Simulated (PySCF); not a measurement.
Calculation: PySCF 2.14.0 with PBE-D3(BJ)/def2-TZVP // BP86-D3(BJ)/def2-SVP. Isolated molecules, 0 K electronic values unless said otherwise. 

Reference species: [Mo(F)2(CH3)4] (neutral, multiplicity 1).

The LUMO is -3.88 eV and the coordination number comes out as 6. The charge on the central atom (Mulliken) is 1.07 e and the dipole moment comes out as 1.76 D.

After one change: the LUMO falls by 0.50 eV; the coordination number hardly moves; the charge on the central atom (Mulliken) rises by 0.16 e; the dipole moment increases by 1.04 D.

### Question
What was changed between the two runs? The new species is one of these.
A. [Mo(F)5(CH3)]
B. [Mo(F)3(CH3)3]
C. [Mo(F)6]
D. [Mo(CH3)6]

### Answer
B, [Mo(F)3(CH3)3]
